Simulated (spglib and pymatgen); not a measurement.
Film: TiCrP, P-62m (No. 189), a = b = 6.3772 Å, c = 3.2316 Å, α = β = 90.00°, γ = 120.00°.

Substrate: Al2O3, R-3c, hexagonal axes (No. 167), a = b = 4.8050 Å, c = 13.1162 Å, α = β = 90.00°, γ = 120.00°; face (100).

Problem. How well do low-index faces of TiCrP match Al2O3 (100)? Give a small common cell within about 3 % in length and 1 % in angle.

Solution. One answer among several that fit: lattice matching after Zur and McGill, cells up to 250 Å², about 3 % in length and 1 % in angle, strain as put on the film; geometry alone, chemistry at the interface ignored.

```
film face  film meshes  substrate meshes  area (Å²)  side 1 (Å)  side 2 (Å)  angle (°)  strain 1 (%)  strain 2 (%)
---------  -----------  ----------------  ---------  ----------  ----------  ---------  ------------  ------------
(001)             none                 –          –           –           –          –             –             –
(100)                6                 2      126.0        9.61       13.12       90.0          -0.9          +2.8
(110)             none                 –          –           –           –          –             –             –
(101)             none                 –          –           –           –          –             –             –
```

Al2O3: Coordinates from mp-1143 of the Materials Project (computed, not measured).

Structure: Materials Project mp-11580, relaxed with DFT. Worked out with spglib and pymatgen to 0.01 Å.
